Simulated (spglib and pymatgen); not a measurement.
## SrNbO3 in Pnma

Space group Pnma (No. 62); a = 5.7302 Å, b = 8.1351 Å, c = 5.7267 Å, α = β = γ = 90.00°

```
atom  site  symmetry       x       y       z
----  ----  --------  ------  ------  ------
Sr      4c       .m.  0.0174  0.2500  0.9996
Nb      4b        -1  0.0000  0.0000  0.5000
O       8d         1  0.2191  0.5190  0.2189
O       4c       .m.  0.4944  0.2500  0.0376
```

Do the factor-group analysis of the Γ-point phonons.

Point group mmm, 20 atoms in the primitive cell, 60 modes. Γ = 7Ag + 5B1g + 7B2g + 5B3g + 8Au + 10B1u + 8B2u + 10B3u. Acoustic: B1u + B2u + B3u. IR active: 9B1u + 7B2u + 9B3u. Raman active: 7Ag + 5B1g + 7B2g + 5B3g. Silent: 8Au. (Labels as in phonopy's character tables, standard setting.)

State what symmetry allows for the dielectric, piezoelectric and elastic tensors.


- Point group = mmm
- Centre of inversion = yes
- Chiral (Sohncke) group = no
- Spontaneous polarisation = forbidden
- Dielectric tensor = 3 independent; non-zero ε11, ε22, ε33
- Piezoelectric tensor = all zero
- Elastic tensor = 9 independent; non-zero C11, C12, C13, C22, C23, C33, C44, C55, C66

(Cartesian frame: a along x, b in the xy plane; Voigt indices.)

The structure is the DFT-relaxed one (GGA, GGA+U or r2SCAN) of Materials Project entry mp-10339. Analysis: spglib and pymatgen, 0.01 Å.
